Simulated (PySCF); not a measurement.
Gas-phase reaction: 2 SnHCl + 2 Cl2 → SnH2Cl2 + SnCl4

Method: PySCF energies (xtb for GFN2) plus ideal-gas RRHO corrections (1 bar). † marks an energy on the PBE0/def2-TZVP geometry and frequencies; other levels use their own. MP2 freezes the core. All species are closed-shell singlets. B3LYP is the form with VWN-RPA correlation. Sn: scalar-relativistic def2 core potential, no spin-orbit coupling. SnHCl, SnH2Cl2: computed as isolated molecules; such fragments, hydroxides, amides, oligomers or adducts are transient or little studied in the gas. MP2 isn't extrapolated to the basis-set limit.

```json
[
 {"level": "B3LYP/def2-TZVP†", "ΔH°(298 K), kJ": "-638"},
 {"level": "BLYP/def2-TZVP†", "ΔH°(298 K), kJ": "-584"},
 {"level": "GFN2-xTB", "ΔH°(298 K), kJ": "-284"},
 {"level": "M06-2X/def2-TZVP†", "ΔH°(298 K), kJ": "?"},
 {"level": "MP2/def2-SVP†", "ΔH°(298 K), kJ": "?"},
 {"level": "MP2/def2-TZVPP†", "ΔH°(298 K), kJ": "?"},
 {"level": "PBE0/def2-SVP†", "ΔH°(298 K), kJ": "?"},
 {"level": "PBE0/def2-TZVP", "ΔH°(298 K), kJ": "-700"},
 {"level": "r2SCAN/def2-TZVP†", "ΔH°(298 K), kJ": "-731"},
 {"level": "LDA/def2-TZVP†", "ΔH°(298 K), kJ": "-711"}
]
```

Q: What belongs in the gaps?

A: 
- M06-2X/def2-TZVP†, ΔH°(298 K), kJ: -750
- MP2/def2-SVP†, ΔH°(298 K), kJ: -813
- MP2/def2-TZVPP†, ΔH°(298 K), kJ: -758
- PBE0/def2-SVP†, ΔH°(298 K), kJ: -731
